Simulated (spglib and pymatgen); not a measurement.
```cif
data_Ag3La3Mg3
_chemical_formula_sum 'La3 Mg3 Ag3'
_space_group_name_H-M_alt 'P-62m'
_space_group_IT_number 189
_space_group_name_Hall 'P -6 -2'
_cell_length_a 7.87266
_cell_length_b 7.87266
_cell_length_c 4.38341
_cell_angle_alpha 90.000
_cell_angle_beta 90.000
_cell_angle_gamma 120.000
loop_
_atom_site_label
_atom_site_type_symbol
_atom_site_symmetry_multiplicity
_atom_site_Wyckoff_symbol
_atom_site_fract_x
_atom_site_fract_y
_atom_site_fract_z
_atom_site_occupancy
La1 La 3 g 0.41833 0.41833 0.50000 1
Mg1 Mg 3 f 0.00000 0.23402 0.00000 1
Ag1 Ag 2 c 0.33333 0.66667 0.00000 1
Ag2 Ag 1 b 0.00000 0.00000 0.50000 1
```

**Question.** How many optical modes are there at Γ, of which symmetry, and which show in IR and Raman spectra?

**Answer.** Point group -6m2, 9 atoms in the primitive cell, 27 modes. Γ = 2A1' + 2A2' + 7E' + A1'' + 4A2'' + 2E''. Acoustic: E' + A2''. IR active: 6E' + 3A2''. Raman active: 2A1' + 6E' + 2E''. Silent: 2A2' + A1''. (Labels as in phonopy's character tables, standard setting.)

The structure is the DFT-relaxed one (GGA, GGA+U or r2SCAN) of Materials Project entry mp-1079843. By spglib and pymatgen, symprec 0.01 Å.
